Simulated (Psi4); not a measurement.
HBN, charge +1, singlet, at a GFN2-xTB geometry (a state made from the parent by changing its charge). Base run: HF/def2-SVP (Psi4).

Here is a job for Psi4.
```
memory 2 GB

molecule {
1 1
  B    -0.00000000   -0.00000000   -0.83000419
  N     0.00000000    0.00000000    0.39090477
  H     0.00000000    0.00000000    1.41368758
}

set basis def2-svp

energy('scf')
print_variables()
```

Variants of this job, named by their change:

```tsv
change	ΔE vs base (mEh)	SCF cycles	basis functions
base	0.000	8	33
d_convergence = 1e-4	0.000	7	33
scf_type = pk	-0.037	8	33
scf_initial_accelerator = ediis	0.000	8	33
scf_type = direct	-0.037	10	33
diis_max_vecs = 3	0.000	10	33
scf_type = out_of_core	-0.037	8	33
df_basis_scf = cc-pvtz-jkfit	0.017	8	33
basis_guess = sto-3g	0.000	7	33
puream = true	0.000	8	33
level_shift = 1.0	0.000	8	33
scf_type = disk_df	0.000	8	33
level_shift = 0.3	0.000	8	33
```
